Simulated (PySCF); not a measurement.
Gas-phase reaction: 3 GaH(CH3)2 + 4 F + C4H6 (butadiene) = 3 Ga(CH3)3 + CF4

Energies from PySCF, thermal terms from the rigid-rotor harmonic-oscillator model, ideal gas at 1 bar. † marks an energy on the PBE0/def2-TZVP geometry and frequencies. MP2 and CCSD(T) freeze the core. Open shells (unrestricted): F (multiplicity 2, electronic degeneracy 6); the rest are closed-shell singlets. Spin-orbit splitting is ignored; it lowers the true energy and changes the entropy of F. Ga: all electrons, no relativistic terms. Methyl groups turn as free rotors in GaH(CH3)2, Ga(CH3)3. GaH(CH3)2: computed as isolated molecules; such fragments, hydroxides, amides, oligomers or adducts are transient or little studied in the gas. MP2 isn't extrapolated to the basis-set limit; its ΔH°(298 K) is -1542.1 kJ in def2-SVP and -1606.9 kJ in def2-TZVPP. CCSD(T) isn't extrapolated to the basis-set limit. The harmonic model lacks anharmonicity and excited electronic states, which grow with temperature; levels with a mode under 35 cm⁻¹ are left out. Internal rotation in C4H6 (butadiene) is treated as a harmonic vibration of one conformer, which makes the entropy rough.

ΔH° and ΔS° at 298 K: BLYP/def2-TZVP† -1478 kJ, -548 J/K; CCSD(T)/def2-SVP† -1431 kJ, -548 J/K; MP2/def2-SVP† -1542 kJ, -548 J/K.

### Question
With the heat capacities included, give log10 K (1 bar) at 600, 800, 1400, 2000, 2500 K from BLYP/def2-TZVP†, CCSD(T)/def2-SVP†, MP2/def2-SVP†.

### Answer
```tsv
T (K)	BLYP/def2-TZVP†	CCSD(T)/def2-SVP†	MP2/def2-SVP†
600	99.8	95.7	105.4
800	67.5	64.4	71.7
1400	25.9	24.1	28.3
2000	9.2	8.0	10.9
2500	1.4	0.4	2.7
```
